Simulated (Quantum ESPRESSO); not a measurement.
## A self-consistent single point of the (100) slab of MgSe (cut from a parent of space group no. 225; 4 atoms in the cell) with Quantum ESPRESSO

Method of the run: PBE, GBRV 1.5 ultrasoft (PBE) pseudopotentials (plane waves; Quantum ESPRESSO 7.5).

This input was run:

```fortran
&control
 calculation = 'scf'
 prefix = 'MgSe'
 outdir = './work'
 pseudo_dir = './'
 tprnfor = .true.
 tstress = .true.
/
&system
 ibrav = 0
 nat = 4
 ntyp = 2
 ecutwfc = 40
 ecutrho = 200
 occupations = 'smearing'
 smearing = 'fd'
 degauss = 0.00147
/
&electrons
 conv_thr = 1.0d-9
 mixing_beta = 0.4
 mixing_mode = 'local-TF'
/
ATOMIC_SPECIES
Mg    24.3050  mg_pbe_v1.4.uspp.F.UPF
Se    78.9710  se_pbe_v1.uspp.F.UPF
ATOMIC_POSITIONS bohr
Mg    0.00000000    0.00000000   18.41274801
Mg   -3.66616978    3.66616978   13.22808166
Se    0.00000000    0.00000000   13.22808166
Se   -3.66616978    3.66616978   18.41274801
K_POINTS automatic
4 4 1  0 0 0
CELL_PARAMETERS angstrom
   3.88010700     0.00000000     0.00000000
  -3.88010700     3.88010700     0.00000000
   0.00000000     0.00000000    16.74360600
```

The program printed (abridged):

```
     Message from routine setup:
     using ibrav=0 with symmetry is DISCOURAGED, use correct ibrav instead
     G-vector sticks info
     --------------------
     sticks:   dense  smooth     PW     G-vecs:    dense   smooth      PW
     Sum         861     673    213                81267    58031    9577

     bravais-lattice index     =            0
     lattice parameter (alat)  =       7.3323  a.u.
     unit-cell volume          =    1701.1124 (a.u.)^3
     number of atoms/cell      =            4
     number of atomic types    =            2
     number of electrons       =        32.00
     number of Kohn-Sham states=           20
     kinetic-energy cutoff     =      40.0000  Ry
     charge density cutoff     =     200.0000  Ry
     scf convergence threshold =      1.0E-09
     mixing beta               =       0.4000
     number of iterations used =            8  local-TF  mixing
     Exchange-correlation= SLA  PW   PBE  PBE
                           (   1   4   3   4   0   0   0)

     crystal axes: (cart. coord. in units of alat)
               a(1) = (   1.000000   0.000000   0.000000 )
               a(2) = (  -1.000000   1.000000   0.000000 )
               a(3) = (   0.000000   0.000000   4.315243 )

     reciprocal axes: (cart. coord. in units 2 pi/alat)
               b(1) = (  1.000000  1.000000 -0.000000 )
               b(2) = (  0.000000  1.000000  0.000000 )
               b(3) = (  0.000000 -0.000000  0.231737 )

     ./mg_pbe_v1.4.uspp.F.UPF
     Pseudo is Ultrasoft, Zval = 10.0
     Using radial grid of  821 points,  7 beta functions with:
     Q(r) pseudized with  8 coefficients,  rinner =    1.200   1.200   1.200
                                                       1.200   1.200

     ./se_pbe_v1.uspp.F.UPF
     Pseudo is Ultrasoft + core correction, Zval =  6.0
     Using radial grid of  877 points,  6 beta functions with:
     Q(r) pseudized with  8 coefficients,  rinner =    1.300   1.300   1.300
                                                       1.300   1.300

     atomic species   valence    mass     pseudopotential
     Mg               10.00    24.30500     Mg( 1.00)
     Se                6.00    78.97100     Se( 1.00)

     16 Sym. Ops., with inversion, found ( 8 have fractional translation)

   Cartesian axes

     site n.     atom                  positions (alat units)
         1        Mg     tau(   1) = (   0.0000000   0.0000000   2.5111696  )
         2        Mg     tau(   2) = (  -0.5000000   0.5000000   1.8040738  )
         3        Se     tau(   3) = (   0.0000000   0.0000000   1.8040738  )
         4        Se     tau(   4) = (  -0.5000000   0.5000000   2.5111696  )

     number of k points=     6  Fermi-Dirac smearing, width (Ry)=  0.0015
                       cart. coord. in units 2pi/alat
        k(    1) = (   0.0000000   0.0000000   0.0000000), wk =   0.1250000
        k(    2) = (   0.0000000   0.2500000   0.0000000), wk =   0.5000000
        k(    3) = (   0.0000000  -0.5000000   0.0000000), wk =   0.2500000
        k(    4) = (   0.2500000   0.2500000   0.0000000), wk =   0.5000000
        k(    5) = (   0.2500000   0.5000000   0.0000000), wk =   0.5000000
        k(    6) = (  -0.5000000  -0.5000000   0.0000000), wk =   0.1250000

     Dense  grid:    81267 G-vectors     FFT dimensions: (  36,  48, 144)

     Smooth grid:    58031 G-vectors     FFT dimensions: (  30,  48, 128)

     Initial potential from superposition of free atoms

     starting charge      31.3994, renormalised to      32.0000

     negative rho (up, down):  4.877E-04 0.000E+00

     Self-consistent Calculation

     iteration #  1     ecut=    40.00 Ry     beta= 0.40
     Davidson diagonalization with overlap
     ethr =  1.00E-02,  avg # of iterations =  7.2

     negative rho (up, down):  9.033E-05 0.000E+00

     total energy              =    -338.25116536 Ry
     estimated scf accuracy    <       0.38915800 Ry

     iteration #  2     ecut=    40.00 Ry     beta= 0.40
     Davidson diagonalization with overlap
     ethr =  1.22E-03,  avg # of iterations =  1.0

     negative rho (up, down):  1.821E-07 0.000E+00

     total energy              =    -338.12744221 Ry
     estimated scf accuracy    <       0.22110223 Ry

     iteration #  3     ecut=    40.00 Ry     beta= 0.40
     Davidson diagonalization with overlap
     ethr =  6.91E-04,  avg # of iterations =  2.5

     negative rho (up, down):  3.838E-08 0.000E+00

     total energy              =    -338.15878296 Ry
     estimated scf accuracy    <       0.01528857 Ry

   [... 9 blocks of this kind left out ...]

     iteration # 13     ecut=    40.00 Ry     beta= 0.40
     Davidson diagonalization with overlap
     ethr =  1.25E-11,  avg # of iterations =  2.8

     negative rho (up, down):  2.355E-04 0.000E+00

     total energy              =    -338.15885325 Ry
     estimated scf accuracy    <          1.2E-09 Ry

     iteration # 14     ecut=    40.00 Ry     beta= 0.40
     Davidson diagonalization with overlap
     ethr =  3.89E-12,  avg # of iterations =  3.3

     negative rho (up, down):  2.353E-04 0.000E+00

     End of self-consistent calculation

          k = 0.0000 0.0000 0.0000 (  7359 PWs)   bands (ev):

   -76.8315 -76.8315 -43.6238 -43.6224 -43.5781 -43.5781 -43.5776 -43.5776
   -13.4493 -12.7241  -4.0310  -2.4131  -2.3670  -2.3670  -1.4880  -1.4880
     0.6626   1.8846   2.7266   3.1590

          k = 0.0000 0.2500 0.0000 (  7283 PWs)   bands (ev):

   -76.8315 -76.8315 -43.6235 -43.6226 -43.5788 -43.5784 -43.5780 -43.5775
   -13.1666 -12.6082  -4.4018  -4.1235  -3.0015  -2.0808  -1.6944  -1.4019
     2.1274   2.2096   3.2057   3.8212

   [... 4 blocks of this kind left out ...]

     the Fermi energy is    -0.5952 ev

!    total energy              =    -338.15885325 Ry
     estimated scf accuracy    <          1.1E-10 Ry
     smearing contrib. (-TS)   =       0.00000000 Ry
     internal energy E=F+TS    =    -338.15885325 Ry

     The total energy is F=E-TS. E is the sum of the following terms:
     one-electron contribution =    -827.44327023 Ry
     hartree contribution      =     408.26288559 Ry
     xc contribution           =     -93.29084717 Ry
     ewald contribution        =     174.31237856 Ry

     convergence has been achieved in  14 iterations

     negative rho (up, down):  2.353E-04 0.000E+00

     Forces acting on atoms (cartesian axes, Ry/au):

     atom    1 type  1   force =     0.00000000    0.00000000   -0.02503726
     atom    2 type  1   force =     0.00000000    0.00000000    0.02503726
     atom    3 type  2   force =     0.00000000    0.00000000   -0.01836576
     atom    4 type  2   force =     0.00000000    0.00000000    0.01836576

     Total force =     0.043913     Total SCF correction =     0.000038

     negative rho (up, down):  2.353E-04 0.000E+00
          total   stress  (Ry/bohr**3)                   (kbar)     P=       -9.22
  -0.00008355   0.00000000   0.00000000          -12.29        0.00        0.00
   0.00000000  -0.00008355   0.00000000            0.00      -12.29        0.00
   0.00000000   0.00000000  -0.00002087            0.00        0.00       -3.07

   JOB DONE.
```

The run converged in 14 iterations.

The starting cell has typed, rounded lattice constants, without a prior relaxation at this level. The slab is cut from that crystal, and its faces are unrelaxed. Its lattice was rescaled by up to half a per cent. Spin polarisation is off, though cut faces can carry moments; a gap of a slab can lie between surface states.

Cost on one core of a shared machine: roughly 50 s.
